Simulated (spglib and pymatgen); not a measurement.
Space group Pnma (No. 62); a = 9.357 Å, b = 5.182 Å, c = 6.952 Å, α = β = γ = 90.00°

| atom | site | symmetry | x | y | z |
|---|---|---|---|---|---|
| Ba | 4c | .m. | 0.1919 | 0.2500 | 0.1758 |
| B | 4c | .m. | 0.0787 | 0.2500 | 0.6755 |
| O | 4c | .m. | 0.1963 | 0.2500 | 0.5631 |
| F | 4c | .m. | 0.0631 | 0.7500 | 0.4106 |
| F | 8d | 1 | 0.0715 | 0.0265 | 0.8152 |

Question: Decompose the zone-centre vibrations into irreducible representations and say which are IR or Raman active.

Answer: Point group mmm, 24 atoms in the primitive cell, 72 modes. Γ = 11Ag + 7B1g + 11B2g + 7B3g + 7Au + 11B1u + 7B2u + 11B3u. Acoustic: B1u + B2u + B3u. IR active: 10B1u + 6B2u + 10B3u. Raman active: 11Ag + 7B1g + 11B2g + 7B3g. Silent: 7Au. (Labels as in phonopy's character tables, standard setting.)

Question: Which tensor components does the point group allow?

Answer: 
| Property | Result |
|---|---|
| Point group | mmm |
| Centre of inversion | yes |
| Chiral (Sohncke) group | no |
| Spontaneous polarisation | forbidden |
| Dielectric tensor | 3 independent; non-zero ε11, ε22, ε33 |
| Piezoelectric tensor | all zero |
| Elastic tensor | 9 independent; non-zero C11, C12, C13, C22, C23, C33, C44, C55, C66 |

(Cartesian frame: a along x, b in the xy plane; Voigt indices.)

Coordinates from mp-13680 of the Materials Project (computed, not measured). By spglib and pymatgen, symprec 0.01 Å.
